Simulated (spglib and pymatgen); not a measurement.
Simulated powder pattern, Co Kα, λ = 1.79026 Å (kinematic, ideal powder, no thermal factors, no anomalous dispersion; the 14 strongest lines at most, above 1 %, up to 2θ = 90°):

| 2θ (°) | I/Imax (%) |
|---|---|
| 14.87 | 3.8 |
| 17.19 | 2.7 |
| 24.40 | 3.2 |
| 28.70 | 3.0 |
| 30.00 | 100 |
| 34.78 | 74 |
| 38.01 | 1.8 |
| 42.94 | 1.5 |
| 50.01 | 54 |
| 59.42 | 44 |
| 62.35 | 19 |
| 73.42 | 8.8 |
| 81.29 | 19 |
| 83.87 | 26 |

Q: Which structure gives this pattern?
A) Cs2LiPrI6, Fm-3m (No. 225), a = b = c = 12.2875 Å, α = β = γ = 90.00°
B) Cs2LiYCl6, Fm-3m (No. 225), a = b = c = 10.6277 Å, α = β = γ = 90.00°
C) Cs2LiYI6, Fm-3m (No. 225), a = b = c = 11.9803 Å, α = β = γ = 90.00°
D) Cs2NaYI6, Fm-3m (No. 225), a = b = c = 12.3966 Å, α = β = γ = 90.00°

A: C, Cs2LiYI6, Fm-3m (No. 225), a = b = c = 11.9803 Å, α = β = γ = 90.00°

Other candidates: Cs2NaYI6, DFT-relaxed, Materials Project mp-1112137; Cs2LiPrI6, DFT-relaxed, Materials Project mp-1113008; Cs2LiYCl6, DFT-relaxed, Materials Project mp-567652.

Structure: Materials Project mp-1112663, relaxed with DFT. Analysis: spglib and pymatgen, 0.01 Å.
